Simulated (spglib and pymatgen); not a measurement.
Space group P6₃mc (No. 186); a = b = 9.437 Å, c = 7.398 Å, α = β = 90.00°, γ = 120.00°

```json
[
 {"atom": "Na", "site": "6c", "symmetry": ".m.", "x": "0.1359", "y": "0.2719", "z": "0.1705"},
 {"atom": "Sr", "site": "6c", "symmetry": ".m.", "x": "0.0482", "y": "0.5241", "z": "0.4989"},
 {"atom": "Al", "site": "2b", "symmetry": "3m.", "x": "0.6667", "y": "0.3333", "z": "0.3740"},
 {"atom": "P", "site": "2b", "symmetry": "3m.", "x": "0.3333", "y": "0.6667", "z": "0.2100"},
 {"atom": "P", "site": "6c", "symmetry": ".m.", "x": "0.3837", "y": "0.1919", "z": "0.2790"}
]
```

Question: Describe the stacking of atomic layers parallel to (001) and the surface mesh of an ideal cut.

Answer: Surface mesh 9.437 Å × 9.437 Å, angle 120.0°, area 77.13 Å². The stacking repeats (up to a lateral shift) every 7.398 Å. Layers (atoms within 0.1 Å grouped), per mesh:

```json
[
 {"layer": "1", "height (Å)": "0.00", "atoms": "Na3", "gap to next (Å)": "0.29"},
 {"layer": "2", "height (Å)": "0.29", "atoms": "P", "gap to next (Å)": "0.51"},
 {"layer": "3", "height (Å)": "0.80", "atoms": "P3", "gap to next (Å)": "0.70"},
 {"layer": "4", "height (Å)": "1.51", "atoms": "Al", "gap to next (Å)": "0.92"},
 {"layer": "5", "height (Å)": "2.43", "atoms": "Sr3", "gap to next (Å)": "1.27"},
 {"layer": "6", "height (Å)": "3.70", "atoms": "Na3", "gap to next (Å)": "0.29"},
 {"layer": "7", "height (Å)": "3.99", "atoms": "P", "gap to next (Å)": "0.51"},
 {"layer": "8", "height (Å)": "4.50", "atoms": "P3", "gap to next (Å)": "0.70"},
 {"layer": "9", "height (Å)": "5.20", "atoms": "Al", "gap to next (Å)": "0.92"},
 {"layer": "10", "height (Å)": "6.13", "atoms": "Sr3", "gap to next (Å)": "1.27"}
]
```

The structure is the DFT-relaxed one (GGA, GGA+U or r2SCAN) of Materials Project entry mp-41095. Worked out with spglib and pymatgen to 0.01 Å.
